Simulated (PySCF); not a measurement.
Gas-phase reaction: 2 SiHCl₂ + SiH₂ = SiH₄ + 2 SiCl₂

Energies from PySCF, thermal terms from the rigid-rotor harmonic-oscillator model, ideal gas at 1 bar. † marks an energy on the PBE0/def2-TZVP geometry and frequencies; other levels use their own. 6-31G* has spherical d functions here. Open shells (unrestricted): SiHCl₂ (multiplicity 2); the rest are closed-shell singlets. B3LYP is the form with VWN-RPA correlation. SiHCl₂: computed as isolated molecules; such fragments, hydroxides, amides, oligomers or adducts are transient or little studied in the gas. The harmonic model lacks anharmonicity and excited electronic states, which grow with temperature; levels with a mode under 35 cm⁻¹ are left out.

| level | ΔE electronic, kJ | ΔH°(298 K), kJ | ΔS°(298 K), J/K | ΔG°(2500 K), kJ |
|---|---|---|---|---|
| B3LYP/6-31G* | -282 | -274 | -32 | -182 |
| M06-2X/def2-TZVP† | -270 | -263 | -32 | -171 |
| PBE/def2-TZVP† | -273 | -266 | -32 | -174 |
| PBE0/def2-SVP† | -265 | -258 | -32 | -166 |
| ωB97M-V/def2-TZVP† | -299 | -292 | -32 | -199 |
| ωB97X-V/def2-TZVP† | -271 | -264 | -32 | -171 |
ΔH° is lowest at ωB97M-V/def2-TZVP† and highest at PBE0/def2-SVP†. No reference value is set beside these.
